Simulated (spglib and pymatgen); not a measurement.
SrCuGe in P-6m2

```cif
data_CuGeSr
_chemical_formula_sum 'Sr1 Cu1 Ge1'
_space_group_name_H-M_alt 'P-6m2'
_space_group_IT_number 187
_space_group_name_Hall 'P -6 2'
_cell_length_a 4.15406
_cell_length_b 4.15406
_cell_length_c 4.67023
_cell_angle_alpha 90.000
_cell_angle_beta 90.000
_cell_angle_gamma 120.000
loop_
_atom_site_label
_atom_site_type_symbol
_atom_site_symmetry_multiplicity
_atom_site_Wyckoff_symbol
_atom_site_fract_x
_atom_site_fract_y
_atom_site_fract_z
_atom_site_occupancy
Sr1 Sr 1 e 0.66667 0.33333 0.00000 1
Cu1 Cu 1 b 0.00000 0.00000 0.50000 1
Ge1 Ge 1 d 0.33333 0.66667 0.50000 1
```

Do the factor-group analysis of the Γ-point phonons.

Point group -6m2, 3 atoms in the primitive cell, 9 modes. Γ = 3E' + 3A2''. Acoustic: E' + A2''. IR active: 2E' + 2A2''. Raman active: 2E'. Silent: none. (Labels as in phonopy's character tables, standard setting.)

Structure: Materials Project mp-1218273, relaxed with DFT. Analysis: spglib and pymatgen, 0.01 Å.
